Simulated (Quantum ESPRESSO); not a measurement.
Field gradients of AlTlO₂ from the PAW reconstruction of the field gradient on a scalar-relativistic PBE ground state (a modified build of Quantum ESPRESSO, JTH datasets). The input of pw.x:

```
&CONTROL
  calculation = 'scf'
  prefix = 'x'
  pseudo_dir = './pseudo'
  outdir = './out'
  tprnfor = .true.
/
&SYSTEM
  ibrav = 0
  nat = 8
  ntyp = 3
  ecutwfc = 45
  ecutrho = 180
  occupations = 'fixed'
  nbnd = 32
/
&ELECTRONS
  conv_thr = 1e-11
/
ATOMIC_SPECIES
Al 26.982 Al.GGA_PBE-JTH.UPF
Tl 204.380 Tl.GGA_PBE-JTH.UPF
O 15.999 O.GGA_PBE-JTH.UPF
CELL_PARAMETERS angstrom
    0.000000000000     4.022506400000     4.083147200000
    4.022506400000     0.000000000000     4.083147200000
    4.022506400000     4.022506400000     0.000000000000
ATOMIC_POSITIONS crystal
Al     0.250000000000     0.250000000000     0.250000000000
Al     0.000000000000    -0.000000000000     0.000000000000
Tl     0.750000000000     0.750000000000     0.750000000000
Tl     0.500000000000     0.500000000000     0.500000000000
O      0.125000000000     0.125000000000     0.125000000000
O      0.625000000000     0.125000000000     0.125000000000
O      0.125000000000     0.125000000000     0.625000000000
O      0.125000000000     0.625000000000     0.125000000000
K_POINTS automatic
5 5 5 0 0 0
```
The cell was made here from a computed Materials Project entry: strained by +1 % along the cube axis and by -0.5 % across it, atoms relaxed (PBE without dispersion, pw.x of Quantum ESPRESSO, symmetry kept). The parent is AlTlO2 in Fd-3m; whether this form has been observed was not checked. Stability against distortions was not tested.

Vzz is the sum of three terms, each taken along its main axis: the smooth valence density, the ions (nucleus and frozen core) with the augmentation charges of all other spheres, and the all-electron minus smooth density in the atom's own sphere. The split hangs on the datasets.  Cores are frozen. Against all-electron runs on small test molecules, this scheme's |Vzz| missed by −2 to +6 % on O. Tl had no test against all-electron runs. Spin–orbit coupling is left out, a limit on Tl.

```csv
site,smooth valence density,ions and other spheres,own sphere,Vzz (a.u.)
"Tl (atoms 3, 4)",0.003,-0.003,[?],[?]
"O (atoms 5, 6, 7, 8)",-0.352,0.419,[?],[?]
```

### Question
Some entries are withheld; supply them.

### Answer

- Tl (atoms 3, 4), own sphere: 0.065
- Tl (atoms 3, 4), Vzz (a.u.): 0.065
- O (atoms 5, 6, 7, 8), own sphere: 0.151
- O (atoms 5, 6, 7, 8), Vzz (a.u.): 0.218
